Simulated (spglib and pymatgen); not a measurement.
# CrFeSb4 structure problem

This cell was written in a non-standard basis with a shifted origin.

```
CrFeSb4
1.0
   -0.00717     0.00000     6.69073
    5.95082     0.00000    -6.69073
   -0.00717     3.22438     6.69073
Cr Fe Sb
1 1 4
Direct
  0.03764   0.32405   0.43419
  0.53764   0.82405   0.93419
  0.47444   0.12708   0.43419
  0.36742   0.00176   0.93419
  0.60084   0.52102   0.43419
  0.70786   0.64634   0.93419
```

**Question.** Determine the space group and list the independent atoms.

**Answer.** Monoclinic, point group 2/m, Pearson symbol mP6; the primitive cell holds 6 atoms. Sites, in one of the equivalent choices of origin:

Space group P2/m (No. 10); a = 5.9436 Å, b = 3.2244 Å, c = 6.6907 Å, α = γ = 90.00°, β = 90.06°

```csv
atom,site,symmetry,x,y,z
Cr,1h,2/m,0.5000,0.5000,0.5000
Fe,1a,2/m,0.0000,0.0000,0.0000
Sb,2n,m,0.3030,0.5000,0.1338
Sb,2m,m,0.1777,0.0000,0.6521
```

The structure is the DFT-relaxed one (GGA, GGA+U or r2SCAN) of Materials Project entry mp-1226216. Worked out with spglib and pymatgen to 0.01 Å.
